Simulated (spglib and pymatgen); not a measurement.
Tb2NiGe6 in Amm2

```cif
data_Ge12Ni2Tb4
_chemical_formula_sum 'Tb4 Ni2 Ge12'
_space_group_name_H-M_alt 'Amm2'
_space_group_IT_number 38
_space_group_name_Hall 'A 2 -2'
_cell_length_a 4.05978
_cell_length_b 4.02464
_cell_length_c 21.42385
_cell_angle_alpha 90.000
_cell_angle_beta 90.000
_cell_angle_gamma 90.000
loop_
_atom_site_label
_atom_site_type_symbol
_atom_site_symmetry_multiplicity
_atom_site_Wyckoff_symbol
_atom_site_fract_x
_atom_site_fract_y
_atom_site_fract_z
_atom_site_occupancy
Tb1 Tb 2 b 0.50000 0.50000 0.27710 1
Tb2 Tb 2 b 0.50000 0.50000 0.61390 1
Ni1 Ni 2 a 0.00000 0.00000 0.55540 1
Ge1 Ge 2 b 0.50000 0.50000 0.99870 1
Ge2 Ge 2 b 0.50000 0.50000 0.88210 1
Ge3 Ge 2 a 0.00000 0.00000 0.99850 1
Ge4 Ge 2 a 0.00000 0.00000 0.88130 1
Ge5 Ge 2 a 0.00000 0.00000 0.66290 1
Ge6 Ge 2 a 0.00000 0.00000 0.23700 1
```

Do the factor-group analysis of the Γ-point phonons.

Point group mm2, 9 atoms in the primitive cell, 27 modes. Γ = 9A1 + 9B1 + 9B2. Acoustic: A1 + B1 + B2. IR active: 8A1 + 8B1 + 8B2. Raman active: 8A1 + 8B1 + 8B2. Silent: none. (Labels as in phonopy's character tables, standard setting.)

Coordinates from mp-1206011 of the Materials Project (computed, not measured). By spglib and pymatgen, symprec 0.01 Å.
